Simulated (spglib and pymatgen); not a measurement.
# NdAlO3 in R-3c

Space group R-3c, hexagonal axes (No. 167); a = 5.3310 Å, b = 5.3310 Å, c = 12.8897 Å, α = 90.00°, β = 90.00°, γ = 120.00°

| atom | site | symmetry | x | y | z |
|---|---|---|---|---|---|
| Nd | 6a | 32 | 0.0000 | 0.0000 | 0.2500 |
| Al | 6b | -3. | 0.0000 | 0.0000 | 0.0000 |
| O | 18e | .2 | 0.5491 | 0.5491 | 0.2500 |

Task: Expand the sites to the full conventional cell.

Result: 30 atoms, in fractional coordinates:

```json
[
 {"atom": "Nd", "x": "0.0000", "y": "0.0000", "z": "0.2500"},
 {"atom": "Nd", "x": "0.0000", "y": "0.0000", "z": "0.7500"},
 {"atom": "Nd", "x": "0.3333", "y": "0.6667", "z": "0.4167"},
 {"atom": "Nd", "x": "0.3333", "y": "0.6667", "z": "0.9167"},
 {"atom": "Nd", "x": "0.6667", "y": "0.3333", "z": "0.0833"},
 {"atom": "Nd", "x": "0.6667", "y": "0.3333", "z": "0.5833"},
 {"atom": "Al", "x": "0.0000", "y": "0.0000", "z": "0.0000"},
 {"atom": "Al", "x": "0.0000", "y": "0.0000", "z": "0.5000"},
 {"atom": "Al", "x": "0.3333", "y": "0.6667", "z": "0.1667"},
 {"atom": "Al", "x": "0.3333", "y": "0.6667", "z": "0.6667"},
 {"atom": "Al", "x": "0.6667", "y": "0.3333", "z": "0.3333"},
 {"atom": "Al", "x": "0.6667", "y": "0.3333", "z": "0.8333"},
 {"atom": "O", "x": "0.0000", "y": "0.4509", "z": "0.2500"},
 {"atom": "O", "x": "0.0000", "y": "0.5491", "z": "0.7500"},
 {"atom": "O", "x": "0.1176", "y": "0.3333", "z": "0.5833"},
 {"atom": "O", "x": "0.1176", "y": "0.7842", "z": "0.0833"},
 {"atom": "O", "x": "0.2158", "y": "0.3333", "z": "0.0833"},
 {"atom": "O", "x": "0.2158", "y": "0.8824", "z": "0.5833"},
 {"atom": "O", "x": "0.3333", "y": "0.1176", "z": "0.9167"},
 {"atom": "O", "x": "0.3333", "y": "0.2158", "z": "0.4167"},
 {"atom": "O", "x": "0.4509", "y": "0.0000", "z": "0.2500"},
 {"atom": "O", "x": "0.4509", "y": "0.4509", "z": "0.7500"},
 {"atom": "O", "x": "0.5491", "y": "0.0000", "z": "0.7500"},
 {"atom": "O", "x": "0.5491", "y": "0.5491", "z": "0.2500"},
 {"atom": "O", "x": "0.6667", "y": "0.7842", "z": "0.5833"},
 {"atom": "O", "x": "0.6667", "y": "0.8824", "z": "0.0833"},
 {"atom": "O", "x": "0.7842", "y": "0.1176", "z": "0.4167"},
 {"atom": "O", "x": "0.7842", "y": "0.6667", "z": "0.9167"},
 {"atom": "O", "x": "0.8824", "y": "0.2158", "z": "0.9167"},
 {"atom": "O", "x": "0.8824", "y": "0.6667", "z": "0.4167"}
]
```

The structure is the DFT-relaxed one (GGA, GGA+U or r2SCAN) of Materials Project entry mp-5899. Worked out with spglib and pymatgen to 0.01 Å.
